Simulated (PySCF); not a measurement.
Gas-phase reaction: 3 I2 + SiCl2 → SiI4 + 2 ICl

Computed with PySCF and rigid-rotor harmonic-oscillator thermochemistry at 1 bar. † marks an energy on the PBE0/def2-TZVP geometry and frequencies. MP2 freezes the core. All species are closed-shell singlets. I: scalar-relativistic def2 core potential, no spin-orbit coupling. MP2 isn't extrapolated to the basis-set limit; its ΔH°(298 K) is -114.7 kJ in def2-SVP and -162.8 kJ in def2-TZVPP. The harmonic model lacks anharmonicity and excited electronic states, which grow with temperature; levels with a mode under 35 cm⁻¹ are left out. Soft modes under 120 cm⁻¹ make the harmonic entropy rough for SiI4.

ΔH° and ΔS° at 298 K: HF/def2-TZVP† -66 kJ, -153 J/K; M06-2X/def2-TZVP† -102 kJ, -153 J/K; MP2/def2-SVP† -115 kJ, -153 J/K; MP2/def2-TZVPP† -163 kJ, -153 J/K.

Q: With the heat capacities included, give log10 K (1 bar) at 500, 1000, 1200, 1400, 2500 K from HF/def2-TZVP†, M06-2X/def2-TZVP†, MP2/def2-SVP†, MP2/def2-TZVPP†.

A: 
```json
[
 {"T (K)": "500", "HF/def2-TZVP†": "-1.0", "M06-2X/def2-TZVP†": "2.8", "MP2/def2-SVP†": "4.1", "MP2/def2-TZVPP†": "9.1"},
 {"T (K)": "1000", "HF/def2-TZVP†": "-4.2", "M06-2X/def2-TZVP†": "-2.4", "MP2/def2-SVP†": "-1.7", "MP2/def2-TZVPP†": "0.8"},
 {"T (K)": "1200", "HF/def2-TZVP†": "-4.7", "M06-2X/def2-TZVP†": "-3.2", "MP2/def2-SVP†": "-2.6", "MP2/def2-TZVPP†": "-0.5"},
 {"T (K)": "1400", "HF/def2-TZVP†": "-5.1", "M06-2X/def2-TZVP†": "-3.7", "MP2/def2-SVP†": "-3.3", "MP2/def2-TZVPP†": "-1.5"},
 {"T (K)": "2500", "HF/def2-TZVP†": "-5.8", "M06-2X/def2-TZVP†": "-5.1", "MP2/def2-SVP†": "-4.8", "MP2/def2-TZVPP†": "-3.8"}
]
```
